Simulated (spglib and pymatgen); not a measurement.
Space group Fm-3m (No. 225); a = 11.164 Å, b = 11.164 Å, c = 11.164 Å, α = 90.00°, β = 90.00°, γ = 90.00°

```
atom  site  symmetry       x       y       z
----  ----  --------  ------  ------  ------
Cs      8c      -43m  0.2500  0.2500  0.2500
Sc      4a      m-3m  0.0000  0.0000  0.0000
Ag      4b      m-3m  0.5000  0.5000  0.5000
Br     24e      4m.m  0.0000  0.0000  0.2399
```

### Question
Expand the sites to the full conventional cell.

### Answer
40 atoms, in fractional coordinates:

```tsv
atom	x	y	z
Cs	0.2500	0.2500	0.2500
Cs	0.2500	0.2500	0.7500
Cs	0.2500	0.7500	0.2500
Cs	0.2500	0.7500	0.7500
Cs	0.7500	0.2500	0.2500
Cs	0.7500	0.2500	0.7500
Cs	0.7500	0.7500	0.2500
Cs	0.7500	0.7500	0.7500
Sc	0.0000	0.0000	0.0000
Sc	0.0000	0.5000	0.5000
Sc	0.5000	0.0000	0.5000
Sc	0.5000	0.5000	0.0000
Ag	0.0000	0.0000	0.5000
Ag	0.0000	0.5000	0.0000
Ag	0.5000	0.0000	0.0000
Ag	0.5000	0.5000	0.5000
Br	0.0000	0.0000	0.2399
Br	0.0000	0.0000	0.7601
Br	0.0000	0.2399	0.0000
Br	0.0000	0.2601	0.5000
Br	0.0000	0.5000	0.2601
Br	0.0000	0.5000	0.7399
Br	0.0000	0.7399	0.5000
Br	0.0000	0.7601	0.0000
Br	0.2399	0.0000	0.0000
Br	0.2399	0.5000	0.5000
Br	0.2601	0.0000	0.5000
Br	0.2601	0.5000	0.0000
Br	0.5000	0.0000	0.2601
Br	0.5000	0.0000	0.7399
Br	0.5000	0.2399	0.5000
Br	0.5000	0.2601	0.0000
Br	0.5000	0.5000	0.2399
Br	0.5000	0.5000	0.7601
Br	0.5000	0.7399	0.0000
Br	0.5000	0.7601	0.5000
Br	0.7399	0.0000	0.5000
Br	0.7399	0.5000	0.0000
Br	0.7601	0.0000	0.0000
Br	0.7601	0.5000	0.5000
```

Coordinates from mp-1113451 of the Materials Project (computed, not measured). (spglib and pymatgen; tolerance 0.01 Å.)
